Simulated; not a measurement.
# How LaYO2F2 (model structure) absorbs and reflects light, part 3 of 3

What colour and refractive index does LaYO2F2 (model structure) have at this level of theory? The structure is a model built here, which may or may not match a known phase. It was built so: 1 of the 2 La atoms of the cell replaced by Y in the P4/nmm structure of LaOF.

DFT, PBE, plane-wave PAW, default files, scalar-relativistic, independent-particle optical response without local fields.

So far, electronic dielectric constant ε∞, mean over x, y and z (by symmetry where fewer were run): step 4 (spectrum) 3.69.

## Step 5: Static response with local fields

Perturbation theory gives the static response with local fields and the functional's kernel, and it needs no empty bands.

This step: DFT, PBE, plane-wave PAW, default files, scalar-relativistic, static field response by perturbation theory with local fields.

File input.yaml:

```yaml
crystal:
  lattice:
    - [3.97343837, 0.0, 0.0]
    - [0.0, 3.97343837, 0.0]
    - [0.0, 0.0, 5.7076247346]
  atoms:
    - { symbol: La, position: [0.0, 0.5, 0.7142275602] }
    - { symbol: "Y", position: [0.5, 0.0, 0.2908634744] }
    - { symbol: F, position: [0.5, 0.5, 0.0105559981] }
    - { symbol: F, position: [0.0, 0.0, 0.0105559981] }
    - { symbol: O, position: [0.5, 0.5, 0.4868984847] }
    - { symbol: O, position: [0.0, 0.0, 0.4868984847] }
kpoints:
  mp_grid: { grid: [6, 6, 4] }
scf:
  occupations: { method: fixed }
hamiltonian:
  xc: pbe
  pseudopotentials: { kind: paw }
dielectric: {}
```

Started as:

```
$ dft run input.yaml --threads 2 --pin off --max-ram 5120MiB --backend cpu --events-out ev --progress --plain --runs-dir out
```

Numbers of over 12 decimals in the logs are rounded to 6 here.

Output:

```text
[...]
Crystal: 6 atoms, lattice volume = 90.113 Å³
Basis set: ecut = 420 eV, 1779 PW (Γ), exchange–correlation on 60×60×80 points (8 copies of the dense FFT grid, shifted against one another)
Bands: 30, of which v1, the nominal top of the filled ones, is band 24 counted from 1 (23 counted from 0)
Symmetry: 8 space group operations
k-points: 56 of 144 (irreducible under 2 space group operations, time reversal used)
[...]
SCF iter   1: F=—  HF=-12862.862070 eV  |F-HF|=—  |Δ(HF+E_count)|=         —  Δρ=1.56e-3  dr2=9.11e-4  ethr=1.77e-3  ⟨swp⟩=4.0  Hψ=5637  notcnv=0  defer=97
[...]
SCF iter  10: F=-12862.863946 eV  HF=-12862.863946 eV  |F-HF|=0.00e0  |Δ(HF+E_count)|=  3.02e-10  Δρ=4.59e-8  dr2=2.41e-12  ethr=1.00e-12  ⟨swp⟩=9.8  Hψ=6079  notcnv=0
SCF 1 converged in 10 iterations: F = -12862.863946 eV  dr2 = 2.41e-12
[...]
DFPT response loops at Γ: preconditioner auto → none (the input reference at scf.mixing.eps_inf says where Resta's filter doesn't serve); β = 0.50; Broyden in place of MSR1
SCF converged after 10 iterations
Free energy (F): -12862.863946 eV
[...]
Internal energy: -12862.863946 eV  (E = F + TS)
E sigma→0 (E₀):  -12862.863946 eV
Fermi energy:    7.905325 eV
[...]
--- Band table (eV; the first three rows and the last of 56) ---
  k-point 0: bands = [... 20 lower, 6.5000, 6.8393, 7.6233, 7.6233, 12.4954, 13.2195, 13.4259, 13.4469, ... 2 higher]
  k-point 1: bands = [... 20 lower, 6.1292, 6.4804, 7.6831, 7.6831, 12.7473, 13.1752, 13.4415, 13.4415, ... 2 higher]
  k-point 2: bands = [... 20 lower, 6.0901, 6.0901, 7.7395, 7.7395, 12.9822, 13.1414, 13.4362, 13.4362, ... 2 higher]
  k-point 55: bands = [... 20 lower, 7.3847, 7.4595, 7.4595, 7.5329, 12.6892, 12.9336, 13.3313, 13.3313, ... 2 higher]
--- Dielectric response (ions clamped): 2 representative field directions + reference, on 56 of 144 k-points (Σ response iterations 18) ---
  k mesh reduced under 2 symmetry operations, with k and −k counted as one. Each operation leaves every solved perturbation unchanged. A smaller set is not considered because the run solves the response to a homogeneous field
  ε∞ (high-frequency dielectric tensor):
        3.645327     0.000000     0.000000
        0.000000     3.645327     0.000000
        0.000000     0.000000     3.183229
  Born effective charges Z* (e; rows j = field, columns β = displacement):
    site 0:
         4.07264    0.00000   -0.00000
         0.00000    4.07264    0.00000
         0.00000    0.00000    3.54572
    site 1:
         3.97216   -0.00000    0.00000
         0.00000    3.97216    0.00000
         0.00000    0.00000    3.33337
    site 2:
        -1.30782   -0.00000    0.00000
         0.00000   -1.22800    0.00000
         0.00000    0.00000   -1.72851
    site 3:
        -1.22800   -0.00000   -0.00000
         0.00000   -1.30782    0.00000
         0.00000    0.00000   -1.72851
    site 4:
        -2.82078   -0.00000   -0.00000
         0.00000   -2.68820    0.00000
         0.00000    0.00000   -1.71104
    site 5:
        -2.68820   -0.00000   -0.00000
         0.00000   -2.82078    0.00000
        -0.00000    0.00000   -1.71104
  Z* charge neutrality: 9.578e-5 e pre-enforcement
  k-mesh period / interband length: 22.8 Å / 1.07 Å = 21.34 at k = (0.0000, 0.0000, 0.0000), direct gap 4.872 eV — 14 or more, which is no proof of convergence
```

Run time: 14 s. Hardware: 2 threads of AMD EPYC 9R45, shared host; peak memory 0.93 GiB; 28 s of CPU time.

Read-outs, printed or worked out from the files:

| Item | Value |
| --- | --- |
| electronic dielectric constant ε∞, mean over x, y and z (by symmetry where fewer were run) | 3.491 |

ε∞ with local fields:

```
3.65 0.00 0.00
0.00 3.65 0.00
0.00 0.00 3.18
```

Diagonal elements. Born, by row:

```
atom  Z*xx (e)  Z*yy (e)  Z*zz (e)
 La1     4.073     4.073     3.546
  Y2     3.972     3.972     3.333
  F3    -1.308    -1.228    -1.729
  F4    -1.228    -1.308    -1.729
  O5    -2.821    -2.688    -1.711
  O6    -2.688    -2.821    -1.711
```

Mean Born charges are La +3.90, Y +3.76, F -1.42 and O -2.41, against formal valences of +3, +3, -1 and -2. That of La exceeds its valence by 30 %, the mark of charge moving along hybridised bonds as the atoms shift.

## Step 6: Results

| Item | Value |
| --- | --- |
| gap on the path | 4.43 eV |
| least direct gap on the path | 4.74 eV |
| electronic dielectric constant ε∞, mean over x, y and z (by symmetry where fewer were run) (independent particles) | 3.69 |
| absorption onset, first axis (α over 10⁴ cm⁻¹, or the direct gap if that lies higher) | 4.77 eV |
| main peak of Im epsilon, first axis | 9.29 eV |
| electronic dielectric constant ε∞, mean over x, y and z (by symmetry where fewer were run) (static response with local fields) | 3.49 |

**Reading.** At this level (PBE, independent particles) LaYO2F2 has a mean ε∞ = 3.69 (3.49 with local fields) and n = 1.95 at 1550 nm (E ∥ x); absorption sets in near 4.8 eV, and Im ε peaks at 9.3 eV (E ∥ x). The cell shrank by 1.3 % in volume. The gap is indirect (4.43 eV), so absorption without phonons can begin only at the direct gap of 4.74 eV. Absorption passes 10⁴ cm⁻¹ from the direct gap on, 4.77 eV, in the ultraviolet, so the visible is passed. Distinct maxima of Im ε, read by a parabola through the highest points, lie at 6.83 eV (3.5), 8.18 eV (6.1), 9.29 eV (7.1) and 9.73 eV (6.8) for E ∥ x or y. The static values by axis are 3.78 (xy), 3.52 (z). The f-sum over the summed bands holds 36.8 of the cell's 48 electrons outside the frozen cores. Up to 30 eV the strength has a mean oscillator energy of 12.9 eV, well above the main peak, so higher transitions carry much of it. A film 1 µm thick would pass 81 % of daylight and look colourless in transmission (x = 0.314, y = 0.330). In the base spectrum excitons and phonon-assisted transitions are missing, and so are local fields; PBE gaps are as a rule too small, which pulls the onset down and ε∞ up. In the base run ε includes the program's bounded estimate of what the bands above those summed add. Spin-orbit coupling is left out although heavy atoms are present.

[Logs are printed without paths, hosts, clocks, repeated set-up lines and the standing remarks that a program may print on its own settings, such as how far it seeks lower states.]

[Hosts, paths, dates, database ids (printed as entryN), source tags and the programs' standing remarks are cut or masked in the printed files.]
